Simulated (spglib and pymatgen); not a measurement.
# Ca$_{2}$Ni$_{12}$As$_{7}$: one structure

This cell was written in a non-standard basis with a shifted origin.

```xyz
21
Lattice="9.3895 0.0000 3.8194 0.0000 0.0000 3.8194 14.0843 -8.1316 0.0000" Properties=species:S:1:pos:R:3 pbc="T T T"
As    13.2596    -6.6301     1.5771
As     8.7212    -1.8691     3.4868
As    12.4112    -3.4287     3.4868
As     9.5704    -5.2494     1.5771
As     5.5245    -1.0031     1.5771
As    15.7113    -4.2943     5.3965
As    16.6116    -7.5848     3.4868
Ca    11.0164    -1.5837     5.3965
Ca    20.4060    -7.0048     3.4868
Ni    15.5990    -6.5740     5.3965
Ni    10.0747    -3.9028     3.4868
Ni    17.1468    -5.2250     3.4868
Ni    13.7929    -3.0571     5.3965
Ni     6.4099    -2.5855     3.4868
Ni    18.0200    -7.3978     5.3965
Ni     4.1062    -1.2397     3.4868
Ni    14.1873    -5.0721     3.4868
Ni    14.1736    -7.7401     3.4868
Ni     7.8550    -0.7429     5.3965
Ni    11.8690    -4.7420     1.5771
Ni     8.3521    -3.2515     1.5771
```

Problem. Determine the space group and list the independent atoms.

Solution. Hexagonal, point group -6, Pearson symbol hP21; the primitive cell holds 21 atoms. Sites, in one of the equivalent choices of origin:

Space group P-6 (No. 174); a = 9.390 Å, b = 9.390 Å, c = 3.819 Å, α = 90.00°, β = 90.00°, γ = 120.00°

```csv
atom,site,symmetry,x,y,z
Ca,1a,-6..,0.0000,0.0000,0.0000
Ca,1f,-6..,0.6667,0.3333,0.5000
Ni,3j,m..,0.3884,0.2850,0.0000
Ni,3j,m..,0.1812,0.3863,0.0000
Ni,3k,m..,0.2852,0.0423,0.5000
Ni,3k,m..,0.1232,0.5710,0.5000
As,3j,m..,0.4508,0.0714,0.0000
As,3k,m..,0.2269,0.2620,0.5000
As,1c,-6..,0.3333,0.6667,0.0000
```

Coordinates from mp-1191589 of the Materials Project (computed, not measured). Worked out with spglib and pymatgen to 0.01 Å.
